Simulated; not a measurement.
H₄O₄Zr, triplet, geometry from GFN2-xTB (such geometries of metal compounds can be far from the true shape) (the multiplicity is a formal guess) (core potentials on Zr); HF/def2-SV(P).

Here is a job for the program.
Input for the program:
```yaml
crystal:
  periodic: [false, false, false]
  atoms:
    - {symbol: Zr, position_ang: [-0.02385311, -0.03688553, 0.06181271]}
    - {symbol: O, position_ang: [1.55843345, 0.43886713, -1.03378711]}
    - {symbol: H, position_ang: [1.77136036, 1.38578383, -1.07972546]}
    - {symbol: O, position_ang: [0.41441402, 0.17707218, 1.92049796]}
    - {symbol: H, position_ang: [0.44927875, -0.62481060, 2.46736679]}
    - {symbol: O, position_ang: [-0.58559258, 1.06549672, -1.48722326]}
    - {symbol: H, position_ang: [-0.44305715, 0.66825335, -2.36242656]}
    - {symbol: O, position_ang: [-1.26307814, -1.48941386, 0.27872199]}
    - {symbol: H, position_ang: [-1.81687163, -1.48998262, 1.07660012]}
basis:
  gaussian:
    orbitals: def2-SV_P_.json
hamiltonian:
  xc: hf
magnetization: {spin_polarized: true, initial_magnetization: 2}
```
The basis file holds def2-SV(P) in the JSON format of the Basis Set Exchange.

Question: Write the output that the program gives for this input, abridged.

Answer: 
```
Functional definition: HF
954 factors; integrals over basis functions are off by at most 4.8e-4 eV
mean field evaluation 1: about -9462.2415 eV, gradient 4.3e1 eV
mean field evaluation 2: about -9462.2640 eV, gradient 4.3e1 eV
mean field evaluation 4: about -9470.1275 eV, gradient 4.0e0 eV
mean field evaluation 8: about -9470.5710 eV, gradient 2.8e-1 eV
mean field evaluation 16: about -9470.5761 eV, gradient 2.4e-2 eV
mean field evaluation 32: about -9470.5762 eV, gradient 5.6e-5 eV
mean field evaluation 64: about -9470.4013 eV, gradient 9.9e-1 eV
mean field evaluation 96: about -9467.4581 eV, gradient 8.4e0 eV
mean field evaluation 128: about -9470.5762 eV, gradient 4.3e-3 eV
mean field -9470.66309476 eV, -348.0404492864 hartree, gradient 2.4e-5 eV, S^2 2.020213; 6 other end points of the search recorded, 0 dependent functions left out
reference -9470.66309476 eV, -348.0404492864 hartree; 25, 23 occupied and 63, 65 virtual orbitals, 954 factors
Total energy: -9470.66309476 eV, -348.0404492864 hartree
```
